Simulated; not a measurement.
Conformers of C3H8S (SMILES CCCS), B3LYP-D3(BJ)/def2-TZVP minima from an xTB search, which can miss the lowest.
Conformer 1 (charge 0, multiplicity 1):
```xyz
12

C      1.57767    -0.00809     0.19235
C      0.16399    -0.53267    -0.05148
C     -0.84145     0.59595    -0.23959
S     -2.54410     0.04122    -0.60509
H      1.92595     0.59263    -0.65110
H      2.28288    -0.82940     0.32941
H      1.61931     0.61918     1.08586
H     -0.15029    -1.15488     0.79140
H      0.14528    -1.17679    -0.93340
H     -0.56929     1.21080    -1.09998
H     -0.85990     1.25367     0.63046
H     -2.75005    -0.61162     0.55115
```
Conformer 2 (charge 0, multiplicity 1):
```xyz
12

C     -0.9764     0.9455     0.2479
C     -0.6158    -0.5309     0.1278
C      0.8817    -0.7966     0.0115
S      1.8682    -0.3825     1.4974
H     -0.5797     1.3756     1.1688
H     -2.0584     1.0839     0.2599
H     -0.5764     1.5181    -0.5931
H     -1.0956    -0.9505    -0.7632
H     -1.0094    -1.0806     0.9863
H      1.0675    -1.8613    -0.1350
H      1.3081    -0.2742    -0.8460
H      1.7863     0.9533     1.3965
```

Cores are frozen in the correlated methods. MP2 and its Hartree–Fock in cc-pV(Q+d)Z are density fitted.

Codes used: the program. Values without a source in brackets are computed.

The energy of conformer 2 above conformer 1 is E(conformer 2) − E(conformer 1). Total energies (hartree):

```csv
level,conformer 2,conformer 1
HF/cc-pV(T+d)Z,-515.8540950,-515.8553038
MP2/cc-pV(T+d)Z,-516.5681004,-516.5682651
HF/cc-pV(Q+d)Z,-515.8652448,-515.8665016
MP2/cc-pV(Q+d)Z,-516.6270558,-516.6272243
MP2/cc-pV(D+d)Z,-516.3800687,-516.3804204
CCSD(T)/cc-pV(D+d)Z,-516.4597241,-516.4601502
```

Question: Work out the energy of conformer 2 above conformer 1 at the basis-set limit: extrapolate the MP2 correlation part as X⁻³, take Hartree–Fock from the larger set, and add the CCSD(T) − MP2 difference of cc-pV(D+d)Z.

Answer: 
1. Differences (1 hartree = 627.509 kcal/mol): HF/cc-pV(T+d)Z 0.759; MP2/cc-pV(T+d)Z 0.103; HF/cc-pV(Q+d)Z 0.789; MP2/cc-pV(Q+d)Z 0.106; MP2/cc-pV(D+d)Z 0.221; CCSD(T)/cc-pV(D+d)Z 0.267.
2. Correlation parts, MP2 less HF: -0.655 in cc-pV(T+d)Z (X = 3), -0.683 in cc-pV(Q+d)Z (X = 4).
3. Limit (4³·(-0.683) − 3³·(-0.655))/(4³ − 3³) = -0.703; with HF/cc-pV(Q+d)Z it gives 0.085.
4. CCSD(T) less MP2 in cc-pV(D+d)Z: 0.047.
Result: 0.13 kcal/mol, against 0.10 at MP2/cc-pV(T+d)Z. It is an estimate of this method's limit, not of the exact value.
